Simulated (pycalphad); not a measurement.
Effect of Al content in Mg-Al

Computed with pycalphad from the COST 507 light-alloy database (1999), at 1 atm. The data set is of 1999 and partly superseded. Phase fractions are per mole of atoms. Diffusion is slow at the low end, where real alloys seldom reach equilibrium.

```json
[
 {"alloy": "Mg-2.63Al (at.%)", "liquidus (°C)": "635", "first solid": "hcp", "solidus (°C)": "597", "phases at 152 °C": "hcp 0.98, ALMG_GAMMA 0.02"},
 {"alloy": "Mg-5.27Al (at.%)", "liquidus (°C)": "620", "first solid": "hcp", "solidus (°C)": "541", "phases at 152 °C": "hcp 0.91, ALMG_GAMMA 0.09"},
 {"alloy": "Mg-7.9Al (at.%)", "liquidus (°C)": "605", "first solid": "hcp", "solidus (°C)": "492", "phases at 152 °C": "hcp 0.84, ALMG_GAMMA 0.16"},
 {"alloy": "Mg-10.53Al (at.%)", "liquidus (°C)": "589", "first solid": "hcp", "solidus (°C)": "451", "phases at 152 °C": "hcp 0.78, ALMG_GAMMA 0.22"},
 {"alloy": "Mg-21.06Al (at.%)", "liquidus (°C)": "520", "first solid": "hcp", "solidus (°C)": "436", "phases at 152 °C": "hcp 0.51, ALMG_GAMMA 0.49"},
 {"alloy": "Mg-31.59Al (at.%)", "liquidus (°C)": "___", "first solid": "___", "solidus (°C)": "436", "phases at 152 °C": "___"}
]
```

Some entries are withheld; supply them.


- Mg-31.59Al (at.%), liquidus (°C): 438
- Mg-31.59Al (at.%), first solid: ALMG_GAMMA
- Mg-31.59Al (at.%), phases at 152 °C: ALMG_GAMMA 0.75, hcp 0.25

Database names, with the compositions (at.%) that they take in these runs: ALMG_GAMMA: Mg 59 Al 40.
